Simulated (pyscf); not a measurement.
PySCF, gas phase, ωB97X-D3(BJ)/def2-SVP geometries.

### Question
Estimate by transition-state theory the rate constant of H₂C=CH–O–O• (SMILES C=CO[O]) + H₂ (SMILES [H][H]) -> H₂C=CH–O–OH (SMILES C=COO) + H• (SMILES [H]) (doublet surface; H–H broken, H–O formed) at 1200 K, with ωB97M-D3(BJ)/def2-TZVP energies (ideal gas, 1 atm, RRHO with modes under 100 cm⁻¹ raised to 100, one conformer, R ln 2 for rigid chiral ones; no tunnelling).

### Answer
The electronic barrier is 25.0 kcal/mol and the thermal terms add +29.3, so ΔG‡ = 54.3 kcal/mol. With k_BT/h = 2.50e+13 s⁻¹ and RT = 2.385 kcal/mol, and a volume of 1.64e-19 cm³ per molecule at 1 atm, k = 5.2e-16 cm³ molecule⁻¹ s⁻¹. Wigner's tunnelling factor for 1839i cm⁻¹ would be 1.20. A shift of 1 kcal/mol in the barrier changes k by a factor 1.5. H₂C=CH–O–O• lies 81.7 kcal/mol over its isomer •H₂C–C(=O)–OH, and others may lie lower still (electronic energy, ωB97M-D3(BJ)). H₂C=CH–O–OH lies 95.7 kcal/mol over its isomer H₃C–C(=O)–OH, and others may lie lower still (electronic energy, ωB97M-D3(BJ)). This is the saddle that the search found; another between the same sides may lie lower. The angle at the transferred H is 173°.
